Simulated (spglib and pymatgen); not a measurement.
# TmCoO₃ in Pnma

Space group Pnma (No. 62); a = 5.7088 Å, b = 7.3609 Å, c = 5.1361 Å, α = β = γ = 90.00°

```csv
atom,site,symmetry,x,y,z
Tm,4c,.m.,0.0894,0.2500,0.9751
Co,4b,-1,0.0000,0.0000,0.5000
O,4c,.m.,0.4642,0.2500,0.1157
O,8d,1,0.1796,0.5558,0.1954
```

All O atoms are moved by 0.15 Å along [110], the rest is kept.

### Question
Give the symmetry of the changed crystal and its independent sites.

### Answer
Monoclinic, point group m (order 2, from 8), Pearson symbol mP20. Sites in one of the equivalent settings:

Space group Pc (No. 7); a = 7.361 Å, b = 5.136 Å, c = 5.709 Å, α = β = γ = 90.00°

```tsv
atom	site	symmetry	x	y	z
Tm	2a	1	0.7500	0.2251	0.4106
Tm	2a	1	0.2500	0.7251	0.0894
Co	2a	1	0.5000	0.7500	0.5000
Co	2a	1	0.0000	0.2500	0.0000
O	2a	1	0.7661	0.3657	0.0519
O	2a	1	0.2661	0.1343	0.9803
O	2a	1	0.0719	0.4454	0.3365
O	2a	1	0.9603	0.0546	0.6957
O	2a	1	0.4603	0.4454	0.3365
O	2a	1	0.5719	0.0546	0.6957
```

Coordinates from mp-561954 of the Materials Project (computed, not measured). Worked out with spglib and pymatgen to 0.01 Å.
